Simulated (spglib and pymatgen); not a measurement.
Space group Fddd, origin choice 1 (No. 70); a = 6.5976 Å, b = 9.1600 Å, c = 10.0895 Å, α = 90.00°, β = 90.00°, γ = 90.00°

```
atom  site  symmetry       x       y       z
----  ----  --------  ------  ------  ------
Pr      8a       222  0.0000  0.0000  0.0000
B      16f       .2.  0.0000  0.3163  0.0000
Os     16g       ..2  0.0000  0.0000  0.3633
```

Question: Describe the stacking of atomic layers parallel to (010) and the surface mesh of an ideal cut.

Answer: Surface mesh 6.028 Å × 6.028 Å, angle 113.6°, area 33.28 Å². The stacking repeats (up to a lateral shift) every 4.580 Å. Layers (atoms within 0.1 Å grouped), per mesh:

```
layer  height (Å)   atoms  gap to next (Å)
-----  ----------  ------  ---------------
1            0.00       B             0.61
2            0.61  Os2 Pr             0.61
3            1.22       B             1.07
4            2.29       B             0.61
5            2.90  Os2 Pr             0.61
6            3.51       B             1.07
```

Structure: Materials Project mp-975738, relaxed with DFT. Analysis: spglib and pymatgen, 0.01 Å.
